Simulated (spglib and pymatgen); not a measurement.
Space group P4/mmm (No. 123); a = 3.965 Å, b = 3.965 Å, c = 9.419 Å, α = 90.00°, β = 90.00°, γ = 90.00°

```csv
atom,site,symmetry,x,y,z
Eu,1a,4/mmm,0.0000,0.0000,0.0000
Bi,2h,4mm,0.5000,0.5000,0.2723
Br,1b,4/mmm,0.0000,0.0000,0.5000
O,4i,2mm.,0.0000,0.5000,0.1553
```

Q: Do the factor-group analysis of the Γ-point phonons.

A: Point group 4/mmm, 8 atoms in the primitive cell, 24 modes. Γ = 2A1g + B1g + 3Eg + 4A2u + B2u + 5Eu. Acoustic: A2u + Eu. IR active: 3A2u + 4Eu. Raman active: 2A1g + B1g + 3Eg. Silent: B2u. (Labels as in phonopy's character tables, standard setting.)

The structure is the DFT-relaxed one (GGA, GGA+U or r2SCAN) of Materials Project entry mp-669431. Worked out with spglib and pymatgen to 0.01 Å.
